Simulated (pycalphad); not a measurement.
# Solubility of Mg in α-Mn Mn

All values are pycalphad results on the COST 507 light-alloy database (1999) (1 atm), not direct measurements. The data set is of 1999 and partly superseded. Kinetics are ignored, which matters at the lower temperatures.

Each column gives the Mg content (at.%) of the matrix in two-phase equilibrium with that one phase alone, all others suspended, so the columns of phases that are not stable there are metastable solubilities; "dissolved" means that the alloy named is a single phase.

```tsv
T (°C)	against hcp	stable phases of Mn-15Mg (at.%)
227	2.3e-6	α-Mn + hcp
287	1.6e-5	α-Mn + hcp
347	7.4e-5	α-Mn + hcp
397	0.00022	α-Mn + hcp
457	0.00066	α-Mn + hcp
517	0.0017	α-Mn + hcp
577	0.0037	α-Mn + hcp
637	0.0074	α-Mn + hcp
687	0.012	α-Mn + liquid
```

Fit ln x(Mg) against 1/T for the solubility against hcp (mole fractions, points under 5 at.%).

The slope gives Q ≈ 75 kJ per mole of dissolved Mg, with a prefactor of about 1.4; the line misses the points by up to 0.17 %.
